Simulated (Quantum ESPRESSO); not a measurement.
**Quantum ESPRESSO run on SrO (Fm-3m, 2 atoms in the cell): self-consistent single point**

Method: PBE, GBRV 1.5 ultrasoft (PBE) pseudopotentials (plane waves; Quantum ESPRESSO).

The input file:

```fortran
&CONTROL
   calculation = 'scf',
   prefix = 'SrO',
   outdir = './work',
   pseudo_dir = './',
   tprnfor = .true.,
   tstress = .true.,
/
&SYSTEM
   ibrav = 0,
   nat = 2,
   ntyp = 2,
   ecutwfc = 40,
   ecutrho = 200,
   occupations = 'smearing',
   smearing = 'fd',
   degauss = 0.0036749,
/
&ELECTRONS
   conv_thr = 1e-8,
   mixing_beta = 0.3,
/
ATOMIC_SPECIES
Sr    87.6200  sr_pbe_v1.uspp.F.UPF
O     15.9990  o_pbe_v1.2.uspp.F.UPF
ATOMIC_POSITIONS {angstrom}
Sr    0.00000000    0.00000000    0.00000000
O     2.58000000    2.58000000    2.58000000
K_POINTS {automatic}
8 8 8  0 0 0
CELL_PARAMETERS {angstrom}
   0.00000000     2.58000000     2.58000000
   2.58000000     0.00000000     2.58000000
   2.58000000     2.58000000     0.00000000
```

Output (repeated stretches shortened):

```
     Message from routine setup:
     using ibrav=0 with symmetry is DISCOURAGED, use correct ibrav instead
     G-vector sticks info
     --------------------
     sticks:   dense  smooth     PW     G-vecs:    dense   smooth      PW
     Sum         649     517    163                11017     7823    1411

     bravais-lattice index     =            0
     lattice parameter (alat)  =       6.8950  a.u.
     unit-cell volume          =     231.7852 (a.u.)^3
     number of atoms/cell      =            2
     number of atomic types    =            2
     number of electrons       =        16.00
     number of Kohn-Sham states=           12
     kinetic-energy cutoff     =      40.0000  Ry
     charge density cutoff     =     200.0000  Ry
     scf convergence threshold =      1.0E-08
     mixing beta               =       0.3000
     number of iterations used =            8  plain     mixing
     Exchange-correlation= SLA  PW   PBE  PBE
                           (   1   4   3   4   0   0   0)

     crystal axes: (cart. coord. in units of alat)
               a(1) = (   0.000000   0.707107   0.707107 )
               a(2) = (   0.707107   0.000000   0.707107 )
               a(3) = (   0.707107   0.707107   0.000000 )

     reciprocal axes: (cart. coord. in units 2 pi/alat)
               b(1) = ( -0.707107  0.707107  0.707107 )
               b(2) = (  0.707107 -0.707107  0.707107 )
               b(3) = (  0.707107  0.707107 -0.707107 )

     ./sr_pbe_v1.uspp.F.UPF
     Pseudo is Ultrasoft + core correction, Zval = 10.0
     Using radial grid of  883 points,  6 beta functions with:
     Q(r) pseudized with  6 coefficients,  rinner =    1.400   1.400   1.400
                                                       1.400   1.400

     ./o_pbe_v1.2.uspp.F.UPF
     Pseudo is Ultrasoft + core correction, Zval =  6.0
     Using radial grid of  737 points,  5 beta functions with:
     Q(r) pseudized with  8 coefficients,  rinner =    0.900   0.900   0.900
                                                       0.900   0.900

     atomic species   valence    mass     pseudopotential
     Sr               10.00    87.62000     Sr( 1.00)
     O                 6.00    15.99900     O ( 1.00)

     48 Sym. Ops., with inversion, found

   Cartesian axes

     site n.     atom                  positions (alat units)
         1        Sr     tau(   1) = (   0.0000000   0.0000000   0.0000000  )
         2        O      tau(   2) = (   0.7071068   0.7071068   0.7071068  )

     number of k points=    29  Fermi-Dirac smearing, width (Ry)=  0.0037
                       cart. coord. in units 2pi/alat
        k(    1) = (   0.0000000   0.0000000   0.0000000), wk =   0.0039062
        k(    2) = (   0.0883883   0.0883883  -0.0883883), wk =   0.0312500
        k(    3) = (   0.1767767   0.1767767  -0.1767767), wk =   0.0312500
   [... 26 lines left out ...]

     Dense  grid:    11017 G-vectors     FFT dimensions: (  32,  32,  32)

     Smooth grid:     7823 G-vectors     FFT dimensions: (  27,  27,  27)

     Initial potential from superposition of free atoms

     starting charge      15.9663, renormalised to      16.0000

     negative rho (up, down):  6.386E-02 0.000E+00

     Self-consistent Calculation

     iteration #  1     ecut=    40.00 Ry     beta= 0.30
     Davidson diagonalization with overlap
     ethr =  1.00E-02,  avg # of iterations =  2.0

     negative rho (up, down):  6.420E-02 0.000E+00

     total energy              =    -102.56282266 Ry
     estimated scf accuracy    <       0.78173728 Ry

     iteration #  2     ecut=    40.00 Ry     beta= 0.30
     Davidson diagonalization with overlap
     ethr =  4.89E-03,  avg # of iterations =  2.0

     negative rho (up, down):  6.488E-02 0.000E+00

     total energy              =    -102.70005035 Ry
     estimated scf accuracy    <       0.02647807 Ry

     iteration #  3     ecut=    40.00 Ry     beta= 0.30
     Davidson diagonalization with overlap
     ethr =  1.65E-04,  avg # of iterations =  3.2

     negative rho (up, down):  6.662E-02 0.000E+00

     total energy              =    -102.69873514 Ry
     estimated scf accuracy    <       0.01334180 Ry

   [... 9 blocks of this kind left out ...]

     iteration # 13     ecut=    40.00 Ry     beta= 0.30
     Davidson diagonalization with overlap
     ethr =  1.49E-10,  avg # of iterations =  1.8

     negative rho (up, down):  6.678E-02 0.000E+00

     total energy              =    -102.70011788 Ry
     estimated scf accuracy    <       0.00000002 Ry

     iteration # 14     ecut=    40.00 Ry     beta= 0.30
     Davidson diagonalization with overlap
     ethr =  1.49E-10,  avg # of iterations =  1.0

     negative rho (up, down):  6.678E-02 0.000E+00

     End of self-consistent calculation

          k = 0.0000 0.0000 0.0000 (   965 PWs)   bands (ev):

   -24.4105  -7.0710  -6.0603  -6.0603  -6.0603   7.9365   7.9365   7.9365
    11.8862  14.1829  14.1829  14.1829

          k = 0.0884 0.0884-0.0884 (   968 PWs)   bands (ev):

   -24.3915  -7.4398  -6.0722  -6.0722  -5.7389   7.4936   7.7487   7.7487
    12.5769  14.0224  14.4813  14.4813

   [... 27 blocks of this kind left out ...]

     the Fermi energy is     9.9753 ev

!    total energy              =    -102.70011788 Ry
     estimated scf accuracy    <          6.8E-09 Ry
     smearing contrib. (-TS)   =      -0.00000000 Ry
     internal energy E=F+TS    =    -102.70011788 Ry

     The total energy is F=E-TS. E is the sum of the following terms:
     one-electron contribution =     -16.51473049 Ry
     hartree contribution      =      16.91280574 Ry
     xc contribution           =     -25.74097753 Ry
     ewald contribution        =     -77.35721561 Ry

     convergence has been achieved in  14 iterations

     negative rho (up, down):  6.678E-02 0.000E+00

     Forces acting on atoms (cartesian axes, Ry/au):

     atom    1 type  1   force =     0.00000000   -0.00000000    0.00000000
     atom    2 type  2   force =     0.00000000    0.00000000    0.00000000

     Total force =     0.000000     Total SCF correction =     0.000000

     negative rho (up, down):  6.678E-02 0.000E+00
          total   stress  (Ry/bohr**3)                   (kbar)     P=       18.42
   0.00012520   0.00000000  -0.00000000           18.42        0.00       -0.00
  -0.00000000   0.00012520  -0.00000000           -0.00       18.42       -0.00
  -0.00000000  -0.00000000   0.00012520           -0.00       -0.00       18.42

   JOB DONE.
```

The run converged in 14 iterations.

The starting cell has typed, rounded lattice constants, without a prior relaxation at this level.
